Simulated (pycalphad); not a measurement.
# Phase fractions of Al-4.23Cu (at.%)

Computed with pycalphad from the COST 507 light-alloy database (1999), at 1 atm. The database dates from 1999; later assessments differ in places, in temperatures and in the compounds included. Phase fractions are per mole of atoms. Diffusion is slow at the low end, where real alloys seldom reach equilibrium.

```json
[
 {"T (°C)": "652", "LIQUID": "1.000", "FCC_A1": "-", "ALCU_THETA": "-"},
 {"T (°C)": "627", "LIQUID": "0.728", "FCC_A1": "0.272", "ALCU_THETA": "-"},
 {"T (°C)": "602", "LIQUID": "0.369", "FCC_A1": "0.631", "ALCU_THETA": "-"},
 {"T (°C)": "577", "LIQUID": "0.221", "FCC_A1": "0.779", "ALCU_THETA": "-"},
 {"T (°C)": "552", "LIQUID": "0.128", "FCC_A1": "0.872", "ALCU_THETA": "-"},
 {"T (°C)": "527", "LIQUID": "-", "FCC_A1": "0.928", "ALCU_THETA": "0.072"},
 {"T (°C)": "502", "LIQUID": "-", "FCC_A1": "0.916", "ALCU_THETA": "0.084"},
 {"T (°C)": "477", "LIQUID": "-", "FCC_A1": "0.906", "ALCU_THETA": "0.094"},
 {"T (°C)": "452", "LIQUID": "-", "FCC_A1": "0.899", "ALCU_THETA": "0.101"},
 {"T (°C)": "427", "LIQUID": "-", "FCC_A1": "0.893", "ALCU_THETA": "0.107"},
 {"T (°C)": "402", "LIQUID": "-", "FCC_A1": "0.888", "ALCU_THETA": "0.112"},
 {"T (°C)": "377", "LIQUID": "-", "FCC_A1": "0.885", "ALCU_THETA": "0.115"},
 {"T (°C)": "352", "LIQUID": "-", "FCC_A1": "0.882", "ALCU_THETA": "0.118"},
 {"T (°C)": "327", "LIQUID": "-", "FCC_A1": "0.880", "ALCU_THETA": "0.120"},
 {"T (°C)": "302", "LIQUID": "-", "FCC_A1": "0.878", "ALCU_THETA": "0.122"},
 {"T (°C)": "277", "LIQUID": "-", "FCC_A1": "0.876", "ALCU_THETA": "0.124"},
 {"T (°C)": "252", "LIQUID": "-", "FCC_A1": "0.875", "ALCU_THETA": "0.125"},
 {"T (°C)": "227", "LIQUID": "-", "FCC_A1": "0.875", "ALCU_THETA": "0.125"},
 {"T (°C)": "202", "LIQUID": "-", "FCC_A1": "0.874", "ALCU_THETA": "0.126"},
 {"T (°C)": "177", "LIQUID": "-", "FCC_A1": "0.874", "ALCU_THETA": "0.126"},
 {"T (°C)": "152", "LIQUID": "-", "FCC_A1": "0.873", "ALCU_THETA": "0.127"},
 {"T (°C)": "127", "LIQUID": "-", "FCC_A1": "0.873", "ALCU_THETA": "0.127"}
]
```

Database names, with the compositions (at.%) that they take in these runs: ALCU_THETA: Al 67 Cu 32. FCC_A1 is fcc.
